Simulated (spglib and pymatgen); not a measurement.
Space group Pbcn (No. 60); a = 11.6260 Å, b = 4.2892 Å, c = 6.1783 Å, α = β = γ = 90.00°

| atom | site | symmetry | x | y | z |
|---|---|---|---|---|---|
| Ca | 4c | .2. | 0.0000 | 0.2720 | 0.2500 |
| B | 8d | 1 | 0.3076 | 0.3287 | 0.1267 |
| O | 8d | 1 | 0.2082 | 0.1517 | 0.1496 |
| O | 8d | 1 | 0.4136 | 0.2284 | 0.0914 |

The cell is strained by +2 % along [100]; perpendicular directions and fractional coordinates are kept.

**Question.** What space group results, and how do the sites split?

**Answer.** Orthorhombic, point group mmm (order 8, from 8), Pearson symbol oP28. Geometry alone; nothing is said of energy. Sites in one of the equivalent settings:

Space group Pbcn (No. 60); a = 11.859 Å, b = 4.289 Å, c = 6.178 Å, α = β = γ = 90.00°

```csv
atom,site,symmetry,x,y,z
Ca,4c,.2.,0.0000,0.2720,0.2500
B,8d,1,0.3076,0.3287,0.1267
O,8d,1,0.2082,0.1517,0.1496
O,8d,1,0.4136,0.2284,0.0914
```

Coordinates from mp-3417 of the Materials Project (computed, not measured). Analysis: spglib and pymatgen, 0.01 Å.
